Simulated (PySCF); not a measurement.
HfOCl₂, SMILES [Cl][Hf]([Cl])=[O], multiplicity 1.

Coordinates come from a B3LYP-D3(BJ)/def2-SVP optimisation. The spin state was assumed, not searched. The def2 effective core potentials stand for the cores of Hf; spin–orbit coupling is left out.

Level of theory: CAM-B3LYP/def2-TZVPD (PySCF).

Symmetry labels are those of the subgroup Cs that the program uses (full group Cs).

Computed valence orbital energies around the gap with their symmetry:
```
orbital  symmetry  energy (eV)
-------  --------  -----------
HOMO−7         A"       -12.05
HOMO−6         A'       -11.59
HOMO−5         A"       -11.40
HOMO−4         A'       -11.28
HOMO−3         A"       -10.94
HOMO−2         A'       -10.83
HOMO−1         A'       -10.38
HOMO           A"       -10.19
LUMO           A'        -2.85
LUMO+1         A"        -1.25
LUMO+2         A'        -0.45
LUMO+3         A'         0.30
```
